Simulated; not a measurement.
Cl₃Gd (SMILES [Cl][Gd]([Cl])[Cl]), multiplicity 8, at a GFN2-xTB geometry (such geometries of metal compounds can be far from the true shape) (core potentials on Gd); PBE/def2-TZVPP.

Here is a job for the program.
Input for the program:
```yaml
crystal:
  periodic: [false, false, false]
  atoms:
    - {symbol: Gd, position_ang: [0.28229542, -0.04901644, -0.05476300]}
    - {symbol: Cl, position_ang: [2.69267389, -0.56285466, -0.58782680]}
    - {symbol: Cl, position_ang: [-1.79896448, -0.35027554, 1.45095180]}
    - {symbol: Cl, position_ang: [-1.95646863, 1.09766270, -0.65695841]}
basis:
  gaussian:
    orbitals: def2-TZVPP
hamiltonian:
  xc: pbe
magnetization: {spin_polarized: true, initial_magnetization: 7}
```

The log (banner, timings and long lists left out):

```
Functional definition: PBE
basis functions trapped inside cores are left out: 1
1744 factors; their error is unknown
mean field evaluation 1: about -58383.8461 eV, gradient 4.8e1 eV
mean field evaluation 2: about -57171.1228 eV, gradient 7.6e2 eV
mean field evaluation 4: about -57729.8279 eV, gradient 5.9e2 eV
mean field evaluation 8: about -58392.4826 eV, gradient 2.0e-1 eV
mean field evaluation 16: about -58392.4831 eV, gradient 2.6e-5 eV
mean field evaluation 32: about -58390.6865 eV, gradient 6.1e0 eV
mean field evaluation 64: about -58392.4830 eV, gradient 2.8e-3 eV
mean field evaluation 96: about -58378.5645 eV, gradient 7.1e1 eV
mean field evaluation 128: about -58376.7554 eV, gradient 3.5e1 eV
mean field evaluation 160: about -58392.3617 eV, gradient 3.6e0 eV
mean field -58392.48305082 eV, -2145.8841722710 hartree, gradient 8.1e-6 eV, S^2 15.761652; 6 other end points of the search recorded, 0 dependent functions left out
reference -58392.48311174 eV, -2145.8841745097 hartree; 47, 40 occupied and 180, 187 virtual orbitals, 1744 factors
Total energy: -58392.48311174 eV, -2145.8841745097 hartree
```
